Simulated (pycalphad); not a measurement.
CALPHAD calculation (pycalphad, COST 507 light-alloy database (1999)), 1 atm. No gas phase is included, though pure Mg would boil below 1327 °C. The database dates from 1999; later assessments differ in places, in temperatures and in the compounds included. Kinetics are ignored, which matters at the lower temperatures.

Question: How does the equilibrium phase assembly of Mg-36.7Cu (at.%) change on cooling from 1327 °C to 87 °C?

Answer: 
```tsv
T (°C)	phases above	phases below
564.4	liquid	CUMG2 + liquid
552.4	CUMG2 + liquid	CUMG2 + LAVES_C15
```
Changes were sought between steps of 40 K, so a narrower field can be missed.

Database names, with the compositions (at.%) that they take in these runs: CUMG2: Mg 67 Cu 33; LAVES_C15: Cu 65-67 Mg 33-35.
